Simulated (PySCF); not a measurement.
Gas-phase reaction: Ga(OH)3 + Ga2H6 = 3 GaOH + 6 H

Method: PySCF energies plus ideal-gas RRHO corrections (1 bar). † marks an energy on the PBE0/def2-TZVP geometry and frequencies; other levels use their own. MP2 freezes the core. 6-31G* has spherical d functions here. Open shells (unrestricted): H (multiplicity 2); the rest are closed-shell singlets. B3LYP is the form with VWN-RPA correlation. Ga: all electrons, no relativistic terms. Ga(OH)3, Ga2H6, GaOH: computed as isolated molecules; such fragments, hydroxides, amides, oligomers or adducts are transient or little studied in the gas. MP2 isn't extrapolated to the basis-set limit; its ΔH°(298 K) is 1354.0 kJ in def2-SVP and 1408.3 kJ in def2-TZVPP. The harmonic model lacks anharmonicity and excited electronic states, which grow with temperature; levels with a mode under 35 cm⁻¹ are left out.

```json
[
 {"level": "B3LYP/6-31G*", "ΔE electronic, kJ": "1427", "ΔH°(298 K), kJ": "1334", "ΔS°(298 K), J/K": "814", "ΔG°(1000 K), kJ": "500"},
 {"level": "HF/def2-TZVP†", "ΔE electronic, kJ": "1185", "ΔH°(298 K), kJ": "1089", "ΔS°(298 K), J/K": "817", "ΔG°(1000 K), kJ": "250"},
 {"level": "MP2/def2-SVP†", "ΔE electronic, kJ": "1450", "ΔH°(298 K), kJ": "1354", "ΔS°(298 K), J/K": "817", "ΔG°(1000 K), kJ": "515"},
 {"level": "PBE/def2-TZVP†", "ΔE electronic, kJ": "1433", "ΔH°(298 K), kJ": "1337", "ΔS°(298 K), J/K": "817", "ΔG°(1000 K), kJ": "498"},
 {"level": "PBE0/def2-QZVP†", "ΔE electronic, kJ": "1480", "ΔH°(298 K), kJ": "1384", "ΔS°(298 K), J/K": "817", "ΔG°(1000 K), kJ": "545"},
 {"level": "PBE0/def2-SVP†", "ΔE electronic, kJ": "1487", "ΔH°(298 K), kJ": "1391", "ΔS°(298 K), J/K": "817", "ΔG°(1000 K), kJ": "552"},
 {"level": "ωB97M-V/def2-TZVP†", "ΔE electronic, kJ": "1499", "ΔH°(298 K), kJ": "1403", "ΔS°(298 K), J/K": "817", "ΔG°(1000 K), kJ": "564"}
]
```
ΔH° is lowest at HF/def2-TZVP† and highest at ωB97M-V/def2-TZVP†. No reference value is set beside these.
